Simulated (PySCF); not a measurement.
H$_{4}$AlN$_{2}$, SMILES `[NH2][Al][NH2]` (H–N–Al–N torsion 180°, N–Al–N–H torsion 180°) (charge 0, multiplicity 2)

Method: PBE-D3(BJ)/def2-TZVP // B3LYP-D3(BJ)/def2-TZVP run with PySCF 2.14.0.

| Item | Value |
|---|---|
| highest occupied spin orbital | -4.46 eV |
| dipole moment | 0.90 D |
| total energy | -9637.12 eV |
| cost | about 2.7 core-minutes (a rough figure) |

```xyz
7

N      1.5341    -0.0212     0.0758
Al    -0.0091    -0.6965     0.6580
N     -1.5348    -0.0308     0.0210
H      2.4408    -0.3331     0.3847
H      1.6321     0.7141    -0.6092
H     -2.4498    -0.3547     0.2904
H     -1.6133     0.7222    -0.6472
```
Charge 0, spin multiplicity 2.
